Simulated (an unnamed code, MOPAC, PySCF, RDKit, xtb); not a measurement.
Dimer: FH2Sb (SMILES [F][SbH2]) (first 4 atoms) with FH2Sb (SMILES [F][SbH2]); geometry from B3LYP-D3(BJ)/def2-TZVP, rigid monomers moved along the line of their centres of mass till F1···Sb6 is 2.63 Å.
(charge 0, multiplicity 1):
```csv
atom,x (Å),y (Å),z (Å)
F,1.0039,-0.0292,0.9128
Sb,-0.7070,-0.0093,-0.0477
H,-1.1484,-1.5950,0.4409
H,0.0398,-0.6568,-1.4681
F,-1.0748,0.1405,2.5527
Sb,0.6015,-0.2241,3.5050
H,0.7215,-1.8414,2.9410
H,-0.2657,-0.7759,4.8971
```

Monomers are frozen at their geometry in the pair; levels with a basis set take the counterpoise correction. Rows marked so take none. RDKit's UFF carries no charges.

Frozen-core correlation. Filled d and f shells under p-block atoms count as core. CBS(a, b) extrapolates the correlation energy as X⁻³ and adds the Hartree–Fock energy of set b. Rows in 3-21G carry no dispersion term and start afresh at each structure; the Pople sets are all-electron and without relativity. The state reached by AM1 isn't checked.

Run with the unnamed code with Gaussian orbitals; MOPAC for AM1 (differences of heats of formation); PySCF for 3-21G rows, the dispersion terms; RDKit for the force fields; xtb for the GFN methods.  In def2 rows elements past Kr take small-core potentials, without spin–orbit coupling.

```csv
level,interaction energy (kcal/mol)
UFF,24.21
GFN-FF,0.98
AM1,7.45
B3LYP/3-21G (no counterpoise),-18.41
PBE0/def2-TZVPPD,-4.16
PBE0-D3(BJ)/def2-TZVPPD,-6.27
wB97M-V/def2-TZVPPD,-7.43
SCS-MP2/def2-SVPD,-2.70
"MP2/CBS(def2-SVPD, def2-TZVPPD) + ΔCCSD(T)/def2-SVPD",(withheld)
```

Problem. Complete the blanks.

Solution. 
- MP2/CBS(def2-SVPD, def2-TZVPPD) + ΔCCSD(T)/def2-SVPD, interaction energy (kcal/mol): -4.86
